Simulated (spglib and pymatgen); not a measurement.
# Sr₄IrO₆: a form to analyse

The cell below is in an arbitrary setting: basis, origin, orientation and order of atoms are not standard.

```
Sr4IrO6
1.0
    6.72941     1.33558    -0.64644
   -0.98409     6.34019     2.51400
    8.83146    -7.39063     3.20696
Ir O Sr
2 12 8
Direct
  0.97049   0.29812   0.29961
  0.97049   0.29812   0.79961
  0.32759   0.28453   0.22723
  0.32759   0.07219   0.51489
  0.98408   0.94102   0.72723
  0.61339   0.31171   0.37199
  0.74456   0.65522   0.58433
  0.19642   0.94102   0.01489
  0.61339   0.52405   0.08433
  0.98408   0.07219   0.35840
  0.95690   0.52405   0.24082
  0.95690   0.65522   0.87199
  0.74456   0.31171   0.74082
  0.19642   0.28453   0.85840
  0.47049   0.79812   0.04961
  0.10467   0.43230   0.54961
  0.10467   0.79812   0.41543
  0.47049   0.16395   0.91543
  0.47049   0.79812   0.54961
  0.47049   0.43230   0.68378
  0.83632   0.79812   0.18378
  0.83632   0.16395   0.04961
```

Question: What is the symmetry of this crystal? Give space group, standard cell and sites.

Answer: Trigonal, point group -3m, Pearson symbol hR22; the primitive cell holds 22 atoms. Sites, in one of the equivalent choices of origin:

Space group R-3c, hexagonal axes (No. 167); a = 9.768 Å, b = 9.768 Å, c = 11.880 Å, α = 90.00°, β = 90.00°, γ = 120.00°

| atom | site | symmetry | x | y | z |
|---|---|---|---|---|---|
| Sr | 6a | 32 | 0.0000 | 0.0000 | 0.2500 |
| Sr | 18e | .2 | 0.3658 | 0.3658 | 0.7500 |
| Ir | 6b | -3. | 0.0000 | 0.0000 | 0.0000 |
| O | 36f | 1 | 0.1853 | 0.0271 | 0.0994 |

The structure is the DFT-relaxed one (GGA, GGA+U or r2SCAN) of Materials Project entry mp-9039. Worked out with spglib and pymatgen to 0.01 Å.
